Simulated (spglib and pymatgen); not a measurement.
Space group I4₁/amd, origin choice 1 (No. 141); a = 5.768 Å, b = 5.768 Å, c = 33.168 Å, α = 90.00°, β = 90.00°, γ = 90.00°

```tsv
atom	site	symmetry	x	y	z
Cs	8e	2mm.	0.0000	0.0000	0.0728
Pb	4b	-4m2	0.0000	0.0000	0.5000
N	8e	2mm.	0.0000	0.0000	0.4021
Cl	8e	2mm.	0.0000	0.0000	0.2595
O	16h	.m.	0.3091	0.0000	0.1718
O	8e	2mm.	0.0000	0.0000	0.3644
```

Primitive lattice vectors (Å):
```
 -2.8841    2.8841   16.5841
  2.8841   -2.8841   16.5841
  2.8841    2.8841  -16.5841
```

### Question
Compute the reciprocal basis b1, b2, b3 (a_i·b_j = 2π δ_ij).

### Answer
rows in 1/Å:
```
0.0000  1.0893  0.1894
1.0893  0.0000  0.1894
1.0893  1.0893  0.0000
```

Zone volume 0.4495 Å⁻³.

### Question
How many irreducible k-points remain of a Γ-centred 11×11×11 mesh, with time reversal?

### Answer
126 of 1331.

The structure is the DFT-relaxed one (GGA, GGA+U or r2SCAN) of Materials Project entry mp-1193131. (spglib and pymatgen; tolerance 0.01 Å.)
